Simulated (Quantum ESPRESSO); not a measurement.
```yaml
crystal:
  lattice:
    - [0.00000, 5.46246, 5.46246]
    - [5.46246, 0.00000, 5.46246]
    - [5.46246, 5.46246, 0.00000]
  atoms:
    - { symbol: K, position: [0.75000, 0.75000, 0.75000] }
    - { symbol: K, position: [0.25000, 0.25000, 0.25000] }
    - { symbol: K, position: [0.50000, 0.50000, 0.50000] }
    - { symbol: Sc, position: [0.00000, 0.00000, 0.00000] }
    - { symbol: Cl, position: [0.77183, 0.22817, 0.22817] }
    - { symbol: Cl, position: [0.22817, 0.77183, 0.77183] }
    - { symbol: Cl, position: [0.22817, 0.77183, 0.22817] }
    - { symbol: Cl, position: [0.77183, 0.22817, 0.77183] }
    - { symbol: Cl, position: [0.22817, 0.22817, 0.77183] }
    - { symbol: Cl, position: [0.77183, 0.77183, 0.22817] }
```
The cell comes from the Materials Project (a computed structure). It is K3ScCl6 in Fm-3m; whether this form has been observed was not checked. Stability against distortions was not tested. The run has no spin polarisation.

A lattice sum over point charges, one formal value an element (K +1, Sc +3, Cl -1), with no Sternheimer factor, costs far less than a self-consistent run. Taken along the main axis of each site's self-consistent tensor, it gives:

```
site                          V along that axis, point charges (a.u.)
----------------------------  ---------------------------------------
Cl (atoms 5, 6, 7, 8, 9, 10)                                    0.049
```

Q: How do the values of the PAW reconstruction of the field gradient on a scalar-relativistic PBE ground state (a modified build of Quantum ESPRESSO, JTH datasets) compare?

A: 
```
site  Vzz, PAW (a.u.)  PAW over point charges
----  ---------------  ----------------------
Cl              0.462                     9.4
```
  Cores are frozen. Against all-electron runs on small test molecules, this scheme's |Vzz| missed by −3 to −9 % on Cl.
